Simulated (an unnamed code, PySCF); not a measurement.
Process, species as SMILES: C=CC=C [buta-1,3-diene] -> C=C1CC1
Structures are relaxed separately at B3LYP-D3(BJ)/def2-TZVP in the unnamed code, one conformer each, not searched for the lowest. Unstable Hartree-Fock reference: C=CC=C.

Property: isomerisation energy (enthalpy at 298 K, with B3LYP-D3(BJ) rigid-rotor harmonic-oscillator terms from PySCF), in kcal/mol. Cores are frozen in the correlated levels unless marked. Spin-orbit coupling is left out. Non-relativistic. Basis-set limits of correlation are two-point, X^-3; Hartree-Fock from the larger set. The bracket is a focal-point correction in the basis named.

From measured enthalpies of formation at 298 K: 21.6 kcal/mol (C=CC=C 26.3, G2/97 table; C=C1CC1 47.9, G2/97 table). It holds spin-orbit effects, and any other conformers, which the calculations lack, and core correlation, which the frozen-core levels lack. This is an older compilation, not checked against later work.

```
level                                                                 program  isomerisation energy (kcal/mol)  error against measurement
-------------------------------------------------------------  --------------  -------------------------------  -------------------------
HF-D4/def2-TZVPD                                                PySCF + dftd4                             22.2                        0.6
r2SCAN0-D4/def2-TZVPD                                         unnamed + dftd4                             15.7                       -5.9
SCS-MP2/STO-3G                                                        unnamed                             14.7                       -6.9
CCSD/6-31G*                                                           unnamed                             17.9                       -3.7
CCSD(T)/aug-cc-pVDZ                                                   unnamed                             20.8                       -0.8
RI-MP2/CBS(aug-cc-pVTZ,aug-cc-pVQZ)+[CCSD(T)-MP2]/aug-cc-pVDZ         unnamed                             19.5                       -2.1
RI-MP2/CBS(cc-pVTZ,cc-pVQZ)+[CCSD(T)-MP2]/cc-pVTZ                     unnamed                             19.5                       -2.1
```
